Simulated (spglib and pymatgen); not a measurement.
```cif
data_Ag2Sb4Y2
_chemical_formula_sum 'Y2 Ag2 Sb4'
_space_group_name_H-M_alt 'P4/nmm :1'
_space_group_IT_number 129
_space_group_name_Hall 'P 4ab 2ab -1ab'
_cell_length_a 4.28925
_cell_length_b 4.28925
_cell_length_c 10.71386
_cell_angle_alpha 90.000
_cell_angle_beta 90.000
_cell_angle_gamma 90.000
loop_
_space_group_symop_operation_xyz
  'x, y, z'
  '-y+1/2, x+1/2, z'
  '-x, -y, z'
  'y+1/2, -x+1/2, z'
  'x+1/2, -y+1/2, -z'
  '-y, -x, -z'
  '-x+1/2, y+1/2, -z'
  'y, x, -z'
  '-x+1/2, -y+1/2, -z'
  'y, -x, -z'
  'x+1/2, y+1/2, -z'
  '-y, x, -z'
  '-x, y, z'
  'y+1/2, x+1/2, z'
  'x, -y, z'
  '-y+1/2, -x+1/2, z'
loop_
_atom_site_label
_atom_site_type_symbol
_atom_site_symmetry_multiplicity
_atom_site_Wyckoff_symbol
_atom_site_fract_x
_atom_site_fract_y
_atom_site_fract_z
_atom_site_occupancy
Y1 Y 2 c 0.50000 0.00000 0.23220 1
Ag1 Ag 2 b 0.50000 0.50000 0.50000 1
Sb1 Sb 2 a 0.00000 0.00000 0.00000 1
Sb2 Sb 2 c 0.00000 0.50000 0.32030 1
```

Question: List the strongest reflections for Cu Kα radiation (λ = 1.54184 Å).

Answer: Simulated powder pattern, Cu Kα, λ = 1.54184 Å (kinematic, ideal powder, no thermal factors, no anomalous dispersion; the 30 strongest lines at most, above 1 %, up to 2θ = 90°):

| 2θ (°) | I/Imax (%) | hkl |
|---|---|---|
| 8.25 | 4.4 | (001) |
| 16.55 | 4.4 | (002) |
| 24.93 | 3.2 | (003) |
| 26.62 | 15 | (102) |
| 30.64 | 2.0 | (111) |
| 32.63 | 2.2 | (103) |
| 33.46 | 14 | (004) |
| 33.97 | 100 | (112) |
| 38.96 | 2.7 | (113) |
| 39.67 | 10 | (104) |
| 42.13 | 34 | (200) |
| 45.16 | 8.6 | (114) |
| 47.43 | 5.4 | (105) |
| 49.58 | 2.0 | (203) |
| 50.54 | 5.2 | (212) |
| 51.16 | 3.5 | (006) |
| 54.84 | 13 | (204) |
| 55.76 | 1.9 | (106) |
| 59.25 | 6.2 | (214) |
| 60.13 | 4.5 | (116) |
| 61.11 | 11 | (220) |
| 64.66 | 3.2 | (107) |
| 65.29 | 4.1 | (215) |
| 68.36 | 5.7 | (206) |
| 71.49 | 5.8 | (224) |
| 71.79 | 22 | (312) |
| 77.99 | 4.5 | (118) |
| 79.15 | 3.1 | (314) |
| 80.24 | 3.5 | (217) |
| 83.66 | 3.3 | (226) |

The structure is the DFT-relaxed one (GGA, GGA+U or r2SCAN) of Materials Project entry mp-1078739. (spglib and pymatgen; tolerance 0.01 Å.)
